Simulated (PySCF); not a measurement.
C$_{7}$H$_{11}$O$_{2}$, doublet, at a GFN2-xTB geometry (in this run its highest filled SCF level lies above zero, so its values depend strongly on the basis, on diffuse functions most of all). Base run: PySCF with SVWN5/STO-3G.

The PySCF input:
```python
from pyscf import gto, scf, dft

mol = gto.M(
    atom='''
C    -2.16952056   -0.96371238    0.07569488
C    -1.25439969    0.27222208    0.18296405
C    -1.54327689    1.00334319    1.50898963
C    -1.58299122    1.21910886   -0.97253139
C     0.18526337   -0.16518489    0.15311614
O     0.63958026   -1.02179992    1.13698647
C     1.13483401    0.21623438   -0.80453195
C     2.39937829   -0.17981805   -0.82337117
O     3.52317864   -0.50335577   -0.87960940
H    -3.21338014   -0.65910296    0.09842768
H    -1.98130486   -1.48850574   -0.85819613
H    -2.00572333   -1.66105997    0.89543191
H    -0.90692985    1.88084708    1.59864473
H    -1.36368815    0.36446254    2.37198138
H    -2.58227117    1.32346200    1.54023902
H    -1.42368423    0.73250252   -1.93159492
H    -0.97587916    2.11955417   -0.92186767
H    -2.62843824    1.51399166   -0.91415755
H    -0.08361825   -1.22081330    1.74040083
H     0.84712260    0.88274860   -1.60030702
''',
    basis='sto-3g',
    spin=1,
    verbose=4,
)

mf = dft.UKS(mol)
mf.xc = 'lda,vwn'
mf.kernel()
```

Each row names what was changed in the base input (with any setting that the change needs).

| change | ΔE vs base (mEh) | SCF cycles | <S^2> | outcome |
|---|---|---|---|---|
| base | 0.000 | 14 | 0.753 | converged |
| diis_space = 20 | 0.000 | 13 | 0.753 | converged |
| diis = off; damp = 0.6 (with mf.diis_start_cycle = 200; with mf.max_cycle = 150) | 0.000 | 33 | 0.753 | converged |
| diis_space = 2 | - | 50 | - | not converged |
| level_shift = 0.5 (with mf.max_cycle = 100) | 0.000 | 24 | 0.753 | converged |
| DIIS = EDIIS | - | 50 | - | not converged |
| diis = off; damp = 0.3 (with mf.diis_start_cycle = 200; with mf.max_cycle = 150) | - | 150 | - | not converged |
| solver = newton; init_guess = 1e | 0.000 | - | 0.753 | converged |
| conv_tol = 1e-7 | 0.000 | 12 | 0.753 | converged |
| init_guess = 1e | 0.000 | 46 | 0.753 | converged |
| diis_space = 12 | 0.000 | 13 | 0.753 | converged |
| level_shift = 1.0 (with mf.max_cycle = 100) | 0.000 | 46 | 0.753 | converged |
| init_guess = atom | 0.000 | 12 | 0.753 | converged |

Open shells are given as the SCF converged; they aren't shown to be the lowest states, and a large step between rows can be another state.
